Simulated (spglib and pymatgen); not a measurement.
**YPdPb in P-62m**

Space group P-62m (No. 189); a = 7.755 Å, b = 7.755 Å, c = 3.929 Å, α = 90.00°, β = 90.00°, γ = 120.00°

```
atom  site  symmetry       x       y       z
----  ----  --------  ------  ------  ------
Y       3g       m2m  0.6000  0.6000  0.5000
Pd      1b      -62m  0.0000  0.0000  0.5000
Pd      2c      -6..  0.3333  0.6667  0.0000
Pb      3f       m2m  0.2661  0.2661  0.0000
```

Q: Do the factor-group analysis of the Γ-point phonons.

A: Point group -6m2, 9 atoms in the primitive cell, 27 modes. Γ = 2A1' + 2A2' + 7E' + A1'' + 4A2'' + 2E''. Acoustic: E' + A2''. IR active: 6E' + 3A2''. Raman active: 2A1' + 6E' + 2E''. Silent: 2A2' + A1''. (Labels as in phonopy's character tables, standard setting.)

The structure is the DFT-relaxed one (GGA, GGA+U or r2SCAN) of Materials Project entry mp-1205369. Worked out with spglib and pymatgen to 0.01 Å.
